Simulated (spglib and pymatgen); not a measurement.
Space group P4₁2₁2 (No. 92); a = b = 5.2918 Å, c = 19.7961 Å, α = β = γ = 90.00°

```
atom  site  symmetry       x       y       z
----  ----  --------  ------  ------  ------
Cd      8b         1  0.3471  0.1279  0.2018
P       8b         1  0.0196  0.0230  0.3740
P       8b         1  0.2143  0.3077  0.3153
```

Q: Which reflections appear in the electron diffraction pattern down [1 -1 0]?

A: one of each Friedel pair, out to 0.48 1/Å (kinematic intensities, thin crystal, no double diffraction; above 0.5 % of the strongest):

| hkl | g (1/Å) | d (Å) | I (%) |
|---|---|---|---|
| 004 | 0.202 | 4.949 | 14 |
| 110 | 0.267 | 3.742 | 2.0 |
| 111 | 0.272 | 3.677 | 17 |
| 1 1 -1 | 0.272 | 3.677 | 17 |
| 112 | 0.286 | 3.500 | 100 |
| 1 1 -2 | 0.286 | 3.500 | 100 |
| 113 | 0.307 | 3.255 | 12 |
| 1 1 -3 | 0.307 | 3.255 | 12 |
| 114 | 0.335 | 2.985 | 54 |
| 1 1 -4 | 0.335 | 2.985 | 54 |
| 116 | 0.404 | 2.475 | 25 |
| 1 1 -6 | 0.404 | 2.475 | 25 |
| 008 | 0.404 | 2.475 | 53 |
| 118 | 0.484 | 2.064 | 47 |
| 1 1 -8 | 0.484 | 2.064 | 47 |

The structure is the DFT-relaxed one (GGA, GGA+U or r2SCAN) of Materials Project entry mp-12112. (spglib and pymatgen; tolerance 0.01 Å.)
